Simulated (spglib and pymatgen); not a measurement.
Space group Pmm2 (No. 25); a = 5.8942 Å, b = 8.3487 Å, c = 5.9529 Å, α = β = γ = 90.00°

| atom | site | symmetry | x | y | z |
|---|---|---|---|---|---|
| Sr | 2g | m.. | 0.0000 | 0.2543 | 0.4843 |
| Sr | 2h | m.. | 0.5000 | 0.2486 | 0.0097 |
| Cd | 1c | mm2 | 0.5000 | 0.0000 | 0.5285 |
| Cd | 1b | mm2 | 0.0000 | 0.5000 | 0.0019 |
| W | 1a | mm2 | 0.0000 | 0.0000 | 0.0322 |
| W | 1d | mm2 | 0.5000 | 0.5000 | 0.5089 |
| O | 2f | .m. | 0.2688 | 0.5000 | 0.2749 |
| O | 2f | .m. | 0.2647 | 0.5000 | 0.7372 |
| O | 2g | m.. | 0.0000 | 0.2329 | 0.0412 |
| O | 2h | m.. | 0.5000 | 0.2675 | 0.5147 |
| O | 2e | .m. | 0.2230 | 0.0000 | 0.2759 |
| O | 2e | .m. | 0.2447 | 0.0000 | 0.8163 |

Question: List the spots of the zero-order Laue zone for the beam along [001].

Answer: one of each Friedel pair, out to 0.72 1/Å (kinematic intensities, thin crystal, no double diffraction; above 0.5 % of the strongest):

| hkl | g (1/Å) | d (Å) | I (%) |
|---|---|---|---|
| 110 | 0.208 | 4.815 | 1.5 |
| 1 -1 0 | 0.208 | 4.815 | 1.5 |
| 020 | 0.240 | 4.174 | 4.0 |
| 200 | 0.339 | 2.947 | 71 |
| 220 | 0.415 | 2.408 | 4.3 |
| 2 -2 0 | 0.415 | 2.408 | 4.3 |
| 040 | 0.479 | 2.087 | 100 |
| 240 | 0.587 | 1.703 | 26 |
| 2 -4 0 | 0.587 | 1.703 | 26 |
| 150 | 0.622 | 1.607 | 0.5 |
| 1 -5 0 | 0.622 | 1.607 | 0.5 |
| 400 | 0.679 | 1.474 | 51 |
| 060 | 0.719 | 1.391 | 2.6 |
| 420 | 0.720 | 1.390 | 1.8 |
| 4 -2 0 | 0.720 | 1.390 | 1.8 |

Coordinates from mp-1179262 of the Materials Project (computed, not measured). Analysis: spglib and pymatgen, 0.01 Å.
